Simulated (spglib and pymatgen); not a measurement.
Co(RhS$_{2}$)$_{2}$: a form to analyse

A powder of Co(RhS₂)₂ is cubic.

Simulated powder pattern, Cu Kα, λ = 1.54184 Å (kinematic, ideal powder, no thermal factors, no anomalous dispersion; the 18 strongest lines at most, above 1 %, up to 2θ = 90°):

```
2θ (°)  I/Imax (%)
------  ----------
15.85           32
26.02           13
30.62          100
32.01          8.4
37.13           52
40.60          6.6
45.90          5.4
48.87           37
53.53           70
56.19          6.6
62.93           12
63.74          3.9
66.94           11
69.29          3.6
73.12          2.4
75.39           19
79.11           11
87.16           11
```

Task: What lattice and cell parameters give these lines?

Result: With 1/d² = (h² + k² + l²)/a², the values of sin²θ stand in the ratios 3 : 8 : 11 : 12 : 16 : 19 : 24 : 27 : 32 : 35 : 43 : 44 : 48 : 51 : 56 : 59 : 64 : 75. Centring F, a = b = c = 9.6847 Å, α = β = γ = 90.00°. Lines: 15.85° (111), 26.02° (220), 30.62° (311), 32.01° (222), 37.13° (400), 40.60° (331), 45.90° (422), 48.87° (511)+(333), 53.53° (440), 56.19° (531), 62.93° (533), 63.74° (622), 66.94° (444), 69.29° (551)+(711), 73.12° (642), 75.39° (731)+(553), 79.11° (800), 87.16° (751)+(555). The structure behind the pattern has space group Fd-3m, origin choice 1 (No. 227); the lines alone need not fix it.

Structure: Materials Project mp-1103852, relaxed with DFT. Analysis: spglib and pymatgen, 0.01 Å.
